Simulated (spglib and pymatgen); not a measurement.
Space group Pbcn (No. 60); a = 4.681 Å, b = 5.656 Å, c = 5.143 Å, α = β = γ = 90.00°

| atom | site | symmetry | x | y | z |
|---|---|---|---|---|---|
| Zn | 4c | .2. | 0.0000 | 0.1626 | 0.7500 |
| F | 8d | 1 | 0.2315 | 0.1115 | 0.4194 |

### Question
List the strongest reflections for Ag Kα radiation (λ = 0.560885 Å).

### Answer
Simulated powder pattern, Ag Kα, λ = 0.560885 Å (kinematic, ideal powder, no thermal factors, no anomalous dispersion; the 30 strongest lines at most, above 1 %, up to 2θ = 30°):

| 2θ (°) | d (Å) | I/Imax (%) | hkl |
|---|---|---|---|
| 8.92 | 3.606 | 39 | (110) |
| 10.90 | 2.953 | 100 | (111) |
| 11.38 | 2.828 | 4.2 | (020) |
| 12.52 | 2.571 | 13 | (002) |
| 13.00 | 2.478 | 18 | (021) |
| 13.76 | 2.341 | 4.4 | (200) |
| 14.30 | 2.254 | 7.3 | (102) |
| 14.71 | 2.190 | 14 | (121) |
| 15.40 | 2.094 | 14 | (112) |
| 16.95 | 1.903 | 5.6 | (022) |
| 17.89 | 1.803 | 5.5 | (220) |
| 18.45 | 1.749 | 18 | (130) |
| 18.65 | 1.731 | 26 | (202) |
| 18.97 | 1.702 | 40 | (221) |
| 20.87 | 1.548 | 19 | (113) |
| 21.90 | 1.476 | 3.5 | (222) |
| 22.06 | 1.466 | 18 | (023) |
| 22.36 | 1.446 | 18 | (132) |
| 22.40 | 1.444 | 15 | (311) |
| 22.88 | 1.414 | 4.5 | (040) |
| 23.74 | 1.363 | 6.1 | (041) |
| 24.95 | 1.298 | 4.4 | (312) |
| 26.78 | 1.211 | 2.6 | (114) |
| 26.98 | 1.202 | 4.2 | (330) |
| 27.54 | 1.178 | 5.1 | (241) |
| 27.73 | 1.170 | 5.5 | (400)+(024) |
| 28.72 | 1.131 | 4.6 | (313) |
| 28.82 | 1.127 | 5.4 | (204) |
| 29.68 | 1.095 | 4.3 | (242) |
| 29.85 | 1.089 | 7.3 | (332) |

Structure: Materials Project mp-7709, relaxed with DFT. Worked out with spglib and pymatgen to 0.01 Å.
